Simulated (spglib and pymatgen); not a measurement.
# Ce$_{2}$Ga$_{7}$Pd in P4mm

Space group P4mm (No. 99); a = b = 4.329 Å, c = 10.519 Å, α = β = γ = 90.00°

```json
[
 {"atom": "Ce", "site": "1a", "symmetry": "4mm", "x": "0.0000", "y": "0.0000", "z": "0.9934"},
 {"atom": "Ce", "site": "1b", "symmetry": "4mm", "x": "0.5000", "y": "0.5000", "z": "0.4860"},
 {"atom": "Ga", "site": "2c", "symmetry": "2mm.", "x": "0.0000", "y": "0.5000", "z": "0.2458"},
 {"atom": "Ga", "site": "2c", "symmetry": "2mm.", "x": "0.0000", "y": "0.5000", "z": "0.7504"},
 {"atom": "Ga", "site": "1a", "symmetry": "4mm", "x": "0.0000", "y": "0.0000", "z": "0.6192"},
 {"atom": "Ga", "site": "1a", "symmetry": "4mm", "x": "0.0000", "y": "0.0000", "z": "0.3861"},
 {"atom": "Ga", "site": "1b", "symmetry": "4mm", "x": "0.5000", "y": "0.5000", "z": "0.8951"},
 {"atom": "Pd", "site": "1b", "symmetry": "4mm", "x": "0.5000", "y": "0.5000", "z": "0.1278"}
]
```

Question: What layers does a cut along (101) meet, and what is the surface unit cell?

Answer: Surface mesh 4.329 Å × 11.375 Å, angle 90.0°, area 49.24 Å². The stacking repeats (up to a lateral shift) every 4.003 Å. Layers (atoms within 0.1 Å grouped), per mesh:

```
layer  height (Å)  atoms  gap to next (Å)
-----  ----------  -----  ---------------
1            0.01    Ga2             0.57
2            0.58    Ga2             0.93
3            1.51  Ga Pd             0.50
4            2.01    Ga2             0.97
5            2.98    Ce2             1.03
```

The structure is the DFT-relaxed one (GGA, GGA+U or r2SCAN) of Materials Project entry mp-1226980. (spglib and pymatgen; tolerance 0.01 Å.)
